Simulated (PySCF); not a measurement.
C3H4O2, SMILES C(=O)/C=C\O. Coordinates come from a PBE-D3(BJ)/def2-SVP optimisation. The values are those of a single conformer.

All values below come from PySCF with PBE-D3(BJ)/def2-SVP.

Harmonic wavenumbers (cm⁻¹): 314, 329, 384, 536, 763, 871, 940, 991, 1020, 1073, 1129, 1266, 1315, 1346, 1453, 1636, 1655, 2338, 2924, 3068, 3169. Rotational constants (GHz): 9.658, 5.405, 3.466; symmetry number 1.

Q: Work out the zero-point energy and the ideal-gas rigid-rotor harmonic-oscillator thermochemistry at 298.15 K and 1 atm.

A: ZPE = ½ Σ hcν = ½ × 28519 cm⁻¹ = 40.77 kcal/mol. H − E(el) = 44.19 kcal/mol. Entropy in cal/(mol K): translation 38.74, rotation 24.99, vibration 5.13, total 68.86. G − E(el) = 23.66 kcal/mol. Cp = 17.51 cal/(mol K).
